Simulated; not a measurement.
# A thicker film of PbZrO3 (001), PbO faces from two thinner ones

In a field along its normal an insulating film takes a dipole p. Written as a length, p/(ε₀AE), it should grow by 1 − 1/ε for each ångström added.

How it was computed: unnamed code, plane waves with PAW datasets (the program's set soft_2), PBE; perovskite films relaxed at a bulk in-plane lattice constant near the measured one, then held in weak fields of both signs with a dipole correction (A is the cell's area, E the outer field).

```tsv
run	distance between the outer atoms (Å)	p/(ε₀AE) (Å)
2 units	8.395	9.315
3 units	12.608	12.853
5 units	21.020	?
```

**Question.** What value belongs in the row marked “?”, and how far can the other rows tell?

Two rows fix a line: slope = (12.853 − 9.315) / (12.608 − 8.395) = 0.8398, intercept 2.2648. That slope means ε = 1/(1 − 0.8398) = 6.24. At 21.020 it gives 0.8398 × 21.020 + 2.2648 = 19.917 Å, beyond the rows fitted. Rounding of the rows alone allows about ±0.005 Å there; two rows can't show whether the line holds.

The run itself gives 20.001 Å: a miss of +0.084 Å, or 0.4 % of the value. The length is met to within 1 %, though ε is more sensitive than the length: the two thickest films give ε = 6.66.

**Limits.** This is the electronic response alone. A unit is one step of the cut along the normal (a plane, a pair of planes or a cell), and the layers relax along it, away from their bulk spacing where the functional's lattice constant differs from the one held.

Measured cost of this study's runs, whether or not they are used above, all on 4 threads of Arm Neoverse V2, shared host:

| run | level | formula | atoms | k-mesh | cutoff | runs | wall time |
| --- | --- | --- | --- | --- | --- | --- | --- |
| relaxation of atoms | PBE | Zr2Pb3O7 | 12 | 6×6×1 | 420 eV | 3 | 39 to 56 s each |
| SCF | PBE | Zr2Pb3O7 | 12 | 6×6×1 | 420 eV | 2 | 12 s each |
| relaxation of atoms | PBE | Zr3Pb4O10 | 17 | 6×6×1 | 420 eV | 1 | 1.8 min |
| SCF | PBE | Zr3Pb4O10 | 17 | 6×6×1 | 420 eV | 2 | 23 s each |
| relaxation of atoms and DOS | PBE | Zr5Pb6O16 | 27 | 6×6×1 | 420 eV | 1 | 4.7 min |
| SCF | PBE | Zr5Pb6O16 | 27 | 6×6×1 | 420 eV | 2 | 55 s each |
| relaxation of atoms | PBE | Zr5Pb6O16 | 27 | 6×6×1 | 420 eV | 2 | 3.8 to 4 min each |
| SCF and bands | PBE | ZrPbO3 | 5 | 8×8×8 | 420 eV | 1 | 2.4 s |
| align-bands (post-processing) | PBE | Zr5Pb6O16 | 27 | – | – | 2 | 0.06 to 0.07 s each |
| SCF | HSE06 | ZrPbO3 | 5 | 6×6×6 | 420 eV | 1 | 16 s |

[Logs are printed without paths, hosts, clocks, repeated set-up lines and the standing remarks that a program may print on its own settings, such as how far it seeks lower states.]
